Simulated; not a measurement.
H4Si2, SMILES `[SiH2]=[SiH2]` (charge 0, multiplicity 1).

Level of theory: frozen-core CCSD(T)/6-31g // B3LYP-D3(BJ)/def2-TZVP run with an electronic-structure code.

Input for the program:
```yaml
crystal:
  periodic: [false, false, false]
  atoms:
    - { symbol: Si, position_ang: [-1.067366, 0.002683, 0.164503] }
    - { symbol: Si, position_ang: [1.067367, -0.002684, -0.164487] }
    - { symbol: H, position_ang: [-1.84591, -1.219007, -0.132878] }
    - { symbol: H, position_ang: [-1.834372, 1.239544, -0.098114] }
    - { symbol: H, position_ang: [1.834371, -1.239548, 0.098107] }
    - { symbol: H, position_ang: [1.845909, 1.219012, 0.132867] }
basis:
  gaussian: { orbitals: "6-31g" }
correlation:
  method: ccsd_t
```

Output:

```
Functional definition: HF
408 factors; integrals over basis functions are off by at most 1.9e-4 eV
mean field evaluation 1: about -15782.3566 eV, gradient 8.9e0 eV
mean field evaluation 2: about -15782.3590 eV, gradient 8.9e0 eV
mean field evaluation 4: about -15782.8474 eV, gradient 2.5e-1 eV
mean field evaluation 8: about -15782.8478 eV, gradient 1.7e-6 eV
mean field evaluation 16: about -15782.8478 eV, gradient 2.2e-6 eV
mean field -15782.84776148 eV, -580.0089572359 hartree, gradient 2.2e-6 eV, S^2 0.000000; 0 other end points of the search recorded, 0 dependent functions left out; unrestricted orbitals would lower it
10 core orbitals not correlated
reference -15782.84776148 eV, -580.0089572359 hartree; 6, 6 occupied and 18, 18 virtual orbitals, 408 factors
second order -3.10671415 eV of doubles, -0.00000000 eV of singles
cycle   1  -3.73326612 eV  change   -6.3e-1 eV  update   8.2e-2
cycle   2  -4.08442176 eV  change   -3.5e-1 eV  update   4.0e-2
cycle   3  -4.10865167 eV  change   -2.4e-2 eV  update   1.2e-2
cycle   4  -4.10864447 eV  change    7.2e-6 eV  update   3.9e-3
cycle   5  -4.10784179 eV  change    8.0e-4 eV  update   9.6e-4
cycle   6  -4.10777282 eV  change    6.9e-5 eV  update   2.3e-4
cycle   7  -4.10785614 eV  change   -8.3e-5 eV  update   7.3e-5
cycle   8  -4.10787613 eV  change   -2.0e-5 eV  update   1.8e-5
cycle   9  -4.10786740 eV  change    8.7e-6 eV  update   4.3e-6
perturbative correction -0.09601959 eV, -0.0035286547 hartree
Total energy: -15787.05164847 eV, -580.1634472333 hartree
```
